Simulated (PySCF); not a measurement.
A structure optimised at B3LYP-D3(BJ)/def2-SVP, used in a PySCF frequency run:

```xyz
4

Hf    -0.1722     0.2412     0.0000
O      0.6691     1.7833     0.0000
Cl     0.2072    -0.9305    -2.0375
Cl     0.2072    -0.9305     2.0375
```
Charge 0, spin multiplicity 1.

Write its SMILES, formula and point group.

[O]=[Hf]([Cl])[Cl], Cl2HfO, Cs

What are its rotational constants (standard atomic weights)?

3.6643, 1.6319, 1.2123 GHz
